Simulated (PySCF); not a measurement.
Gas-phase reaction: 4 AlH(CH3)2 = 2 AlCH3 + Al2H6 + 2 C3H8

Energies from PySCF, thermal terms from the rigid-rotor harmonic-oscillator model, ideal gas at 1 bar. † marks an energy on the PBE0/def2-TZVP geometry and frequencies; other levels use their own. All species are closed-shell singlets. Methyl groups turn as free rotors in AlH(CH3)2. AlH(CH3)2, AlCH3, Al2H6: computed as isolated molecules; such fragments, hydroxides, amides, oligomers or adducts are transient or little studied in the gas. The harmonic model lacks anharmonicity and excited electronic states, which grow with temperature; levels with a mode under 35 cm⁻¹ are left out. Internal rotation in C3H8 is treated as a harmonic vibration of one conformer, which makes the entropy rough.

ΔH° and ΔS° at 298 K: PBE/def2-TZVP† 247 kJ, 48 J/K; PBE0/def2-TZVP 250 kJ, 48 J/K; r2SCAN/def2-TZVP† 290 kJ, 48 J/K; LDA/def2-TZVP† 246 kJ, 48 J/K; ωB97X-V/def2-TZVP† 265 kJ, 48 J/K.

Task: With the heat capacities included, give log10 K (1 bar) at 800, 1000, 1200, 1600, 1800 K from PBE/def2-TZVP†, PBE0/def2-TZVP, r2SCAN/def2-TZVP†, LDA/def2-TZVP†, ωB97X-V/def2-TZVP†.

Result: 
```
T (K)  PBE/def2-TZVP†  PBE0/def2-TZVP  r2SCAN/def2-TZVP†  LDA/def2-TZVP†  ωB97X-V/def2-TZVP†
-----  --------------  --------------  -----------------  --------------  ------------------
800             -13.9           -14.2              -16.8           -13.9               -15.1
1000            -10.8           -11.0              -13.1           -10.7               -11.7
1200             -8.7            -8.8              -10.6            -8.6                -9.5
1600             -6.0            -6.1               -7.4            -6.0                -6.6
1800             -5.1            -5.2               -6.3            -5.1                -5.6
```
